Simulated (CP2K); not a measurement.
Two runs for the S L₂,₃ edge of thiophenol. Run A: CP2K XAS_TDP, all-electron GAPW, PBEh(45%), aug-cc-pVDZ, TDA, ZORA, spin–orbit coupling. Run B differs in one setting.

First lines with a strength over 0.0003. A:

```csv
atom,energy (eV),states,"strength, one atom"
S1 (bonded to C and H),163.52,1,0.0017
,163.79,1,0.0013
,164.60,1,0.0013
,164.83,1,0.0021
,164.88,1,0.0016
```

B:

```csv
atom,energy (eV),states,"strength, one atom"
S1 (bonded to C and H),166.93,1,0.0016
,167.19,1,0.0013
,168.01,1,0.0012
,168.23,1,0.0024
,168.28,1,0.0010
```

Which was it: the basis, GW2X switched on, the functional?

GW2X switched on. GW2X shifts the lines nearly together; each 2p level gets its own shift. The lowest line over the strength cut lies at 166.93 eV, against 163.52 eV (PBEh(45%), aug-cc-pVDZ).

Wall times in the study that this comes from, which may hold more runs than are used here (CP2K, core-level spectrum, PBEh(45%), all-electron, C6H6S, 13 atoms, basis aug-cc-pVDZ): 2 runs, 33 to 100 s each, on 2 threads of Arm Neoverse V2, shared host.

[Banner, clock and machine lines of the logs are left out without a mark of their own.]

[Logs are printed without paths, hosts, clocks, repeated set-up lines and the standing remarks that a program may print on its own settings, such as how far it seeks lower states.]

[Hosts, paths, dates, database ids (printed as entryN), source tags and the programs' standing remarks are cut or masked in the printed files.]
